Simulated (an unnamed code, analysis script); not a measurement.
## Fe2B: energy against the total moment: cost of one run

unnamed code; unnamed-code DFT, two collinear spin channels, from typed moments; PBE, PAW default. The cell holds 6 atoms.

The database entry behind the starting cell differs from later determinations by our own check (0.1 to 0.3 % short, probably kX units), so it need not match the best structure at ambient conditions.

The input, input.yaml:

```yaml
crystal:
  lattice:
    - [-2.5495, 2.5495, 2.12]
    - [2.5495, -2.5495, 2.12]
    - [2.5495, 2.5495, -2.12]
  atoms:
    - { symbol: Fe, position: [0.167, 0.667, 0.834], spin: 2.8 }
    - { symbol: Fe, position: [0.333, 0.167, 0.5], spin: 2.8 }
    - { symbol: Fe, position: [0.833, 0.333, 0.166], spin: 2.8 }
    - { symbol: Fe, position: [0.667, 0.833, 0.5], spin: 2.8 }
    - { symbol: B, position: [0.75, 0.75, 0.0] }
    - { symbol: B, position: [0.25, 0.25, 0.0] }
magnetization:
  spin_polarized: true
kpoints:
  mp_grid: { grid: [10, 10, 10] }
hamiltonian:
  xc: pbe
scf:
  occupations: { method: fermi_dirac, width: 0.05 }
  max_iter: 120
  convergence: { dr2_threshold: 1.0e-08 }
output:
  write_density: true
  write_potential: true
  elf: true
  volumetric_format: npy
```

Launch:

```sh
dft run input.yaml --threads 1 --pin off --max-ram 2048MiB --backend cpu --events-out ev --progress --plain --runs-dir out
```

The cutoff in use is 420 eV. For reference, a run of the same kind (6 atoms, 280 k-points, 46 bands, 1,039 plane waves and two spins; 17 SCF cycles) took 4.1 min and 1.1 GiB on the same hardware.

**Question.** How long does this run take on 1 thread of Arm Neoverse V2, shared host, and how much memory does it need?

A cutoff of 420 eV is a sphere of radius 10.5 Å⁻¹, so a cell of 55 Å³ holds about V·G³/6π² = 1,077 plane waves. Symmetry cuts the 10×10×10 mesh from 1000 to 102 points. The run has 102 k-points, 49 bands, 1,039 plane waves and two spins. Taking the work of a cycle as k-points × spins × bands × plane waves, that is 0.39 times the reference, or 95 s at the reference's 17 cycles. The run needed 13 SCF cycles, which makes it about 73 s. One copy of the wavefunctions takes 0.15 GiB at 16 bytes a coefficient, against 0.4 GiB in the reference; grids, projectors and work arrays come on top. Measured: about 43 s, with a peak of 0.67 GiB. The run was quicker than this simple count says.

[Logs and program files are shortened in this print: banners, set-up blocks, solver, clock and traceback lines can be left out without a mark of their own.]

[Logs are printed without paths, hosts, clocks, repeated set-up lines and the standing remarks that a program may print on its own settings, such as how far it seeks lower states.]

[Hosts, paths, dates, database ids (printed as entryN), source tags and the programs' standing remarks are cut or masked in the printed files.]
